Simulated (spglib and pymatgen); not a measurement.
Space group Pbam (No. 55); a = 9.044 Å, b = 12.155 Å, c = 2.939 Å, α = β = γ = 90.00°

| atom | site | symmetry | x | y | z |
|---|---|---|---|---|---|
| Ni | 2d | ..2/m | 0.0000 | 0.5000 | 0.5000 |
| Ni | 4g | ..m | 0.2411 | 0.3862 | 0.0000 |
| Ni | 2a | ..2/m | 0.0000 | 0.0000 | 0.0000 |
| Ni | 4h | ..m | 0.0014 | 0.2200 | 0.5000 |
| B | 4g | ..m | 0.2763 | 0.1391 | 0.0000 |
| O | 4g | ..m | 0.3520 | 0.0412 | 0.0000 |
| O | 4h | ..m | 0.1104 | 0.3566 | 0.5000 |
| O | 4g | ..m | 0.3529 | 0.2370 | 0.0000 |
| O | 4h | ..m | 0.3856 | 0.4204 | 0.5000 |
| O | 4g | ..m | 0.1237 | 0.1407 | 0.0000 |

Task: List the spots of the zero-order Laue zone for the beam along [210].

Result: one of each Friedel pair, out to 0.79 1/Å (kinematic intensities, thin crystal, no double diffraction; above 0.5 % of the strongest):

```csv
hkl,g (1/Å),d (Å),I (%)
1 -2 0,0.198,5.044,6.2
001,0.340,2.939,7.2
1 -2 1,0.394,2.539,1.2
1 -2 -1,0.394,2.539,1.2
2 -4 0,0.396,2.522,69
2 -4 1,0.522,1.914,1.2
2 -4 -1,0.522,1.914,1.2
3 -6 0,0.595,1.681,0.8
002,0.681,1.469,100
3 -6 1,0.685,1.459,3.2
3 -6 -1,0.685,1.459,3.2
1 -2 2,0.709,1.411,1.5
1 -2 -2,0.709,1.411,1.5
2 -4 2,0.788,1.270,18
2 -4 -2,0.788,1.270,18
4 -8 0,0.793,1.261,7.2
```

The structure is the DFT-relaxed one (GGA, GGA+U or r2SCAN) of Materials Project entry mp-1210020. (spglib and pymatgen; tolerance 0.01 Å.)
